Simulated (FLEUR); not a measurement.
Input and output of a self-consistent single point for Nb3Au2 (I4/mmm, 5 atoms in the cell) (FLEUR).

Method of the run: PBEsol, all-electron FLAPW (FLEUR), scalar-relativistic valence run with FLEUR.

The change in words: lattice scaled by 0.98. Reference geometry:
```
Nb3Au2
1.0
   -1.70781     1.70781     7.66090
    1.70781    -1.70781     7.66090
    1.70781     1.70781    -7.66090
Nb Au
3 2
Direct
  0.00000   0.00000   0.00000
  0.39924   0.39924   0.00000
  0.60076   0.60076   0.00000
  0.19977   0.19977   0.00000
  0.80023   0.80023   0.00000
```

Reference input (self-consistent single point, DFT, PBEsol, all-electron FLAPW (FLEUR), scalar-relativistic valence): Kmax = 4 1/bohr; GmaxXC = 12 1/bohr; xcFunctional = PBEs; jspins = 1; l_soc = F; mode = gauss; fermiSmearingEnergy = 0.00734986 Htr; mesh (inpgen div1-3) = 7 7 7; inpgen gamma flag = false; Gmax = 12 1/bohr; numbands = 0; maxIterBroyd = 15. This run's input differs from it in these lines:

```diff
@@ -3,5 +3,5 @@
 &input film=f /
--3.2272837243 3.2272837243 14.4770028681
-3.2272837243 -3.2272837243 14.4770028681
-3.2272837243 3.2272837243 -14.4770028681
+-3.1627382388 3.1627382388 14.1874628108
+3.1627382388 -3.1627382388 14.1874628108
+3.1627382388 3.1627382388 -14.1874628108
 1.0
@@ -47,5 +47,5 @@
          <bravaisMatrix>
-            <row-1>   -3.2272837242999999     3.2272837242999999    14.4770028680999996</row-1>
-            <row-2>    3.2272837242999999    -3.2272837242999999    14.4770028680999996</row-2>
-            <row-3>    3.2272837242999999     3.2272837242999999   -14.4770028680999996</row-3>
+            <row-1>   -3.1627382387999998     3.1627382387999998    14.1874628107999996</row-1>
+            <row-2>    3.1627382387999998    -3.1627382387999998    14.1874628107999996</row-2>
+            <row-3>    3.1627382387999998     3.1627382387999998   -14.1874628107999996</row-3>
          </bravaisMatrix>
```

Output, abridged:

```
 Iteration:     1   Distance:      20.85385909 me/bohr^3
 Iteration:     2   Distance:      15.82545198 me/bohr^3
 Iteration:     3   Distance:      10.87476875 me/bohr^3
 Iteration:     4   Distance:       5.96793752 me/bohr^3
 Iteration:     5   Distance:       4.95357937 me/bohr^3
   [... 14 lines left out ...]
 Iteration:    20   Distance:       0.00007702 me/bohr^3
 Iteration:    21   Distance:       0.00002201 me/bohr^3
 Iteration:    22   Distance:       0.00001754 me/bohr^3
 Iteration:    23   Distance:       0.00000402 me/bohr^3
 Reset of history
 Run finished successfully
 Stop message:
   Structural relaxation: new displacements generated

[file out, last iteration]
             iter=     24
[...]
          total density-effective poten   -8.5795401914E+04
          total charge density-energy d   -1.0714423116E+03
 Updated energy parameters for spin:           1
[...]
 fermi energy and band-weighting factors:

[...]
FERMIE:
          first approx. to ef    (T=0)  :   0.500733 htr   (energy of the highest occ. eigenvalue)
          number of occ. states  (T=0)  :       1452
          first approx. to seigv (T=0)  : -26.498656 htr
          sum of weights of occ. states :  36.530612
          sum of semicore charge        :   0.000000 e
          fermi energy=   0.50055 har   work function= -13.62056 ev
          number of valence electrons=  73.00000
   [... lines left out ...]
          total moment                 =     0.00000
 Direct bandgap for spin            1 :    1.1110688884721220E-003  Htr
 ---->    free energy=                    -49540.5212114961 htr
   [... lines left out ...]
 TOTAL FORCE FOR ATOM TYPE=  1  X=  0.000   Y=  0.000   Z=  0.000
                       FX_TOT= 0.000000 FY_TOT= 0.000000 FZ_TOT= 0.000000
 TOTAL FORCE FOR ATOM TYPE=  2  X=  0.000   Y=  0.000   Z= 11.328
                       FX_TOT= 0.000000 FY_TOT= 0.000000 FZ_TOT= 0.001837
 TOTAL FORCE FOR ATOM TYPE=  3  X=  0.000   Y=  0.000   Z=  5.668
                       FX_TOT= 0.000000 FY_TOT= 0.000000 FZ_TOT= 0.000940
```

The run converged in 23 iterations. FLEUR gives forces in its relaxation mode, with a further iteration, so its stop message speaks of a relaxation. Against the reference run the total energy goes down by 4.6 meV/atom.

The starting cell comes from a database of computed structures (which also holds hypothetical and non-ambient phases and stackings), without a prior relaxation at this level. For this run, on top of that: lattice scaled by 0.98. Spin-orbit coupling is off. Spin polarisation is off. Values depend on the basis (sphere radii, cutoffs, local orbitals), which need not be converged. The log's line on a gap gives a spacing of levels on this mesh, which the program prints for metals too.

Cost on one core of a shared machine: roughly 10 min.
